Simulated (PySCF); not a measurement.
FH2Sb. Atoms are numbered in the order given.

```xyz
4

Sb     0.2731     0.0491     0.0000
H      0.4433    -1.1491     1.2165
H      0.4433    -1.1491    -1.2165
F     -1.6459    -0.0227     0.0000
```
Charge 0, spin multiplicity 1.

The structure is a stationary point at PBE0-D3(BJ)/def2-TZVP. The def2 effective core potentials stand for the cores of Sb; spin–orbit coupling is left out.

Level of theory: CAM-B3LYP/def2-TZVPD in PySCF.

Estimate the frontier levels, gap, dipole moment and polarisability. (The exact figures need the calculation; the answer reports its results.)


```yaml
highest_occupied_level: -9.20 eV
lowest_empty_level: -0.76 eV
orbital_gap: 8.44 eV
dipole_moment: 2.60 D
quadrupole, principal values (traceless, Buckingham form, about the centre of nuclear charge): -3.23, 0.55, 2.68 D·Å
mean_static_polarisability: 42.9 bohr³ (6.36 Å³)
polarisability_principal_values: 39.7, 44.2, 44.9 bohr³
```
